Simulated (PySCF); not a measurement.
Gas-phase reaction: 4 N₂H₂ + 2 SiF₂ = SiF₄.NH₃ + 3 N₂ + H₃SiNH₂

Computed with PySCF and rigid-rotor harmonic-oscillator thermochemistry at 1 bar. † marks an energy on the PBE0/def2-TZVP geometry and frequencies; other levels use their own. MP2 freezes the core. 6-31G* has spherical d functions here. All species are closed-shell singlets. B3LYP is the form with VWN-RPA correlation. Adducts (SiF₄.NH₃) have no counterpoise correction, and HF, PBE, BLYP, B3LYP and PBE0 lack dispersion. SiF₄.NH₃, H₃SiNH₂: computed as isolated molecules; such fragments, hydroxides, amides, oligomers or adducts are transient or little studied in the gas. MP2 isn't extrapolated to the basis-set limit; its ΔH°(298 K) is -1383.2 kJ in def2-SVP and -1368.1 kJ in def2-TZVPP. The harmonic model lacks anharmonicity and excited electronic states, which grow with temperature; levels with a mode under 35 cm⁻¹ are left out. Internal rotation in SiF₄.NH₃, H₃SiNH₂ is treated as a harmonic vibration of one conformer, which makes the entropy rough.

ΔH° and ΔS° at 298 K: B3LYP/def2-TZVP† -1192 kJ, -207 J/K; BLYP/def2-TZVP† -1126 kJ, -207 J/K; HF/6-31G* -1374 kJ, -207 J/K; HF/def2-TZVP† -1388 kJ, -207 J/K; MP2/def2-SVP† -1383 kJ, -207 J/K; MP2/def2-TZVPP† -1368 kJ, -207 J/K.

### Question
With the heat capacities included, give log10 K (1 bar) at 500, 800, 1400, 1600, 2500 K from B3LYP/def2-TZVP†, BLYP/def2-TZVP†, HF/6-31G*, HF/def2-TZVP†, MP2/def2-SVP†, MP2/def2-TZVPP†.

### Answer
| T (K) | B3LYP/def2-TZVP† | BLYP/def2-TZVP† | HF/6-31G* | HF/def2-TZVP† | MP2/def2-SVP† | MP2/def2-TZVPP† |
|---|---|---|---|---|---|---|
| 500 | 114.0 | 107.1 | 132.9 | 134.4 | 134.0 | 132.4 |
| 800 | 67.9 | 63.6 | 79.7 | 80.7 | 80.4 | 79.4 |
| 1400 | 35.4 | 33.0 | 42.2 | 42.7 | 42.6 | 42.0 |
| 1600 | 30.1 | 27.9 | 36.0 | 36.5 | 36.3 | 35.8 |
| 2500 | 16.8 | 15.5 | 20.7 | 20.9 | 20.8 | 20.5 |
